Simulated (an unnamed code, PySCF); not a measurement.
System: disilene, Si2H4 (charge 0, singlet). 
Coordinates optimised at B3LYP-D3(BJ)/def2-TZVP (unnamed code):
```xyz
6

Si    -1.0649    -0.0301     0.1741
Si     1.0649     0.0301    -0.1741
H     -1.8845     1.1541    -0.1595
H     -1.7937    -1.3004    -0.0278
H      1.8845    -1.1541     0.1595
H      1.7937     1.3004     0.0278
```
Charge 0, spin multiplicity 1.

Quantity: atomisation energy (electronic, to ground-state atoms), in kcal/mol. Correlated levels leave the core frozen unless marked. UHF or UKS for open shells. No spin-orbit coupling. Non-relativistic. The coupled-cluster limit lacks core correlation, which all-electron functionals hold. CBS marks a two-point X^-3 extrapolation of the correlation energy; Hartree-Fock from the larger set.

```csv
level,program,atomisation energy (kcal/mol),minus last row
HF/def2-TZVPP,unnamed code,271.0,-103.7
HF/def2-QZVPP,unnamed code,271.7,-103.0
PBE/def2-TZVPD,unnamed code,366.6,-8.1
TPSS/def2-TZVPD,PySCF,383.0,8.3
PBE0-D4/def2-TZVP,unnamed code + dftd4,366.5,-8.2
TPSSh-D4/def2-TZVPD,PySCF + dftd4,384.9,10.2
r2SCAN0-D4/def2-TZVPD,unnamed code + dftd4,368.8,-5.9
MN15-D3(BJ)/def2-TZVPD,PySCF + dftd3,377.6,2.9
HSE06-D3(BJ)/def2-TZVPD,unnamed code + dftd3,366.9,-7.8
CAM-B3LYP-D3(BJ)/def2-TZVPD,unnamed code + dftd3,370.6,-4.1
wB97X/def2-TZVPD,unnamed code,371.3,-3.4
B2GP-PLYP-D4/def2-TZVPD,unnamed code + dftd4,363.8,-10.9
MP2/cc-pV(T+d)Z,unnamed code,354.4,-20.3
SCS-MP2/6-31G,unnamed code,282.5,-92.2
CCSD/def2-SVP,unnamed code,342.1,-32.6
"CCSD/CBS(def2-TZVPP,def2-QZVPP)",unnamed code,368.4,-6.3
CCSD(T)/6-31G*,unnamed code,323.6,-51.1
CCSD(T)/def2-SVPD,unnamed code,348.8,-25.9
CCSD(T)/def2-TZVPP,unnamed code,364.1,-10.6
"CCSD(T)/CBS(def2-TZVPP,def2-QZVPP)",unnamed code,374.3,-0.4
"CCSD(T)/CBS(cc-pV(T+d)Z,cc-pV(Q+d)Z)",unnamed code,374.7,0.0
```

The Hartree-Fock reference is unstable (checked in the largest basis), which strains HF and MP2.
